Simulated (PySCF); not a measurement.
Gas-phase reaction: 2 N + 2 C4H10 (isobutane) = 2 HCN + 3 C2H6

Computed with PySCF and rigid-rotor harmonic-oscillator thermochemistry at 1 bar. The comparison is the NASA 1993 polynomial table, which mixes measured and estimated data. † marks an energy on the PBE0/def2-TZVP geometry and frequencies; other levels use their own. 6-31G* has spherical d functions here. Open shells (unrestricted): N (multiplicity 4); the rest are closed-shell singlets.

Levels: a) M06-2X/def2-TZVP†; b) r2SCAN/def2-TZVP†; c) LDA/def2-TZVP†; d) HF/def2-TZVP†; e) HF/6-31G*.

**Question.** Order the levels by the distance of their ΔH°(298 K) from the table for this reaction, closest first.

**Answer.** a (+1 kJ), b (+35 kJ), c (-83 kJ), d (+424 kJ), e (+470 kJ)

The table gives -657 kJ. The order holds for this reaction alone, and for the 1993 entries, some of which have been revised since.
